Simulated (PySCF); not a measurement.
Gas-phase reaction: 2 NH₂ + HSiNH₂ → SiH₂(NH₂)₂ + NH

Method: PySCF energies (xtb for GFN2) plus ideal-gas RRHO corrections (1 bar). † marks an energy on the PBE0/def2-TZVP geometry and frequencies; other levels use their own. Open shells (unrestricted): NH₂ (multiplicity 2), NH (multiplicity 3); the rest are closed-shell singlets. GFN2 has no spin-polarisation term. B3LYP is the form with VWN-RPA correlation. HSiNH₂, SiH₂(NH₂)₂: computed as isolated molecules; such fragments, hydroxides, amides, oligomers or adducts are transient or little studied in the gas.

LDA/def2-TZVP† gives ΔH°(298 K) = -299 kJ.

**Question.** What do B3LYP/def2-TZVP†, GFN2-xTB, PBE/def2-TZVP† give?

**Answer.** B3LYP/def2-TZVP†: -249 kJ; GFN2-xTB: -287 kJ; PBE/def2-TZVP†: -248 kJ. For scale, ΔH°(298 K) is -299 kJ at this level, -273 kJ at ωB97M-V/def2-TZVP†, and runs from -299 to -226 kJ over the 20 levels computed.
